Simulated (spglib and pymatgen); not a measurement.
# PrCd3 in Fm-3m

Space group Fm-3m (No. 225); a = 7.2893 Å, b = 7.2893 Å, c = 7.2893 Å, α = 90.00°, β = 90.00°, γ = 90.00°

```json
[
 {"atom": "Pr", "site": "4a", "symmetry": "m-3m", "x": "0.0000", "y": "0.0000", "z": "0.0000"},
 {"atom": "Cd", "site": "8c", "symmetry": "-43m", "x": "0.2500", "y": "0.2500", "z": "0.2500"},
 {"atom": "Cd", "site": "4b", "symmetry": "m-3m", "x": "0.5000", "y": "0.5000", "z": "0.5000"}
]
```

Task: How many optical modes are there at Γ, of which symmetry, and which show in IR and Raman spectra?

Result: Point group m-3m, 4 atoms in the primitive cell, 12 modes. Γ = T2g + 3T1u. Acoustic: T1u. IR active: 2T1u. Raman active: T2g. Silent: none. (Labels as in phonopy's character tables, standard setting.)

Coordinates from mp-862755 of the Materials Project (computed, not measured). Analysis: spglib and pymatgen, 0.01 Å.
